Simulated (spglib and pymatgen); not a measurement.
**LiTb2RuO6 structure problem**

Data:

```yaml
crystal:
  lattice:
    - [5.32699, 0.00000, 0.00000]
    - [0.00000, 5.76152, 0.00000]
    - [-5.22469, 0.00000, 7.62236]
  atoms:
    - { symbol: Li, position: [0.50000, 0.50000, 0.00000] }
    - { symbol: Li, position: [0.50000, 0.00000, 0.50000] }
    - { symbol: Tb, position: [0.72866, 0.07959, 0.24832] }
    - { symbol: Tb, position: [0.27134, 0.92041, 0.75168] }
    - { symbol: Tb, position: [0.27134, 0.57959, 0.25168] }
    - { symbol: Tb, position: [0.72866, 0.42041, 0.74832] }
    - { symbol: Ru, position: [0.00000, 0.50000, 0.50000] }
    - { symbol: Ru, position: [0.00000, 0.00000, 0.00000] }
    - { symbol: O, position: [0.87215, 0.45765, 0.25485] }
    - { symbol: O, position: [0.12785, 0.54235, 0.74515] }
    - { symbol: O, position: [0.12785, 0.95765, 0.24515] }
    - { symbol: O, position: [0.87215, 0.04235, 0.75485] }
    - { symbol: O, position: [0.76545, 0.79509, 0.43786] }
    - { symbol: O, position: [0.23455, 0.20491, 0.56214] }
    - { symbol: O, position: [0.23455, 0.29509, 0.06214] }
    - { symbol: O, position: [0.76545, 0.70491, 0.93786] }
    - { symbol: O, position: [0.63919, 0.32084, 0.44433] }
    - { symbol: O, position: [0.36081, 0.67916, 0.55567] }
    - { symbol: O, position: [0.36081, 0.82084, 0.05567] }
    - { symbol: O, position: [0.63919, 0.17916, 0.94433] }
```

Q: Determine the space group and list the independent atoms.

A: Monoclinic, point group 2/m, Pearson symbol mP20; the primitive cell holds 20 atoms. Sites, in one of the equivalent choices of origin:

Space group P2₁/c (No. 14); a = 5.3270 Å, b = 5.7615 Å, c = 9.2411 Å, α = 90.00°, β = 124.43°, γ = 90.00°

```json
[
 {"atom": "Li", "site": "2d", "symmetry": "-1", "x": "0.5000", "y": "0.0000", "z": "0.5000"},
 {"atom": "Tb", "site": "4e", "symmetry": "1", "x": "0.7287", "y": "0.0796", "z": "0.2483"},
 {"atom": "Ru", "site": "2a", "symmetry": "-1", "x": "0.0000", "y": "0.0000", "z": "0.0000"},
 {"atom": "O", "site": "4e", "symmetry": "1", "x": "0.1279", "y": "0.9577", "z": "0.2452"},
 {"atom": "O", "site": "4e", "symmetry": "1", "x": "0.2346", "y": "0.2951", "z": "0.0621"},
 {"atom": "O", "site": "4e", "symmetry": "1", "x": "0.3608", "y": "0.8208", "z": "0.0557"}
]
```

Coordinates from mp-1210924 of the Materials Project (computed, not measured). Worked out with spglib and pymatgen to 0.01 Å.
